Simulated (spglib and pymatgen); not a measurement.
Simulated powder pattern, Co Kα, λ = 1.79026 Å (kinematic, ideal powder, no thermal factors, no anomalous dispersion; the 14 strongest lines at most, above 1 %, up to 2θ = 90°):

```csv
2θ (°),I/Imax (%)
14.17,100
34.39,24
34.59,16
36.54,27
37.29,15
40.50,92
44.26,31
49.72,20
57.02,13
60.18,16
60.85,24
61.24,12
62.23,20
77.68,12
```

Problem. To which candidate does the pattern belong?
A. Na(VSe2)2, Pm (No. 6), a = 6.1423 Å, b = 3.5709 Å, c = 7.8050 Å, α = γ = 90.00°, β = 111.60°
B. Nb2VSe4, C2/m (No. 12), a = 13.8429 Å, b = 3.5523 Å, c = 6.3620 Å, α = γ = 90.00°, β = 115.95°
C. VCu3Se4, P-43m (No. 215), a = b = c = 5.5752 Å, α = β = γ = 90.00°
D. NaVN2, Cmce (No. 64), a = 5.8169 Å, b = 11.7834 Å, c = 6.8007 Å, α = β = γ = 90.00°

Solution. A, Na(VSe2)2, Pm (No. 6), a = 6.1423 Å, b = 3.5709 Å, c = 7.8050 Å, α = γ = 90.00°, β = 111.60°

Other candidates: Nb2VSe4, DFT-relaxed, Materials Project mp-1025195; VCu3Se4, DFT-relaxed, Materials Project mp-21855; NaVN2, DFT-relaxed, Materials Project mp-1029711.

Structure: Materials Project mp-1221454, relaxed with DFT. By spglib and pymatgen, symprec 0.01 Å.
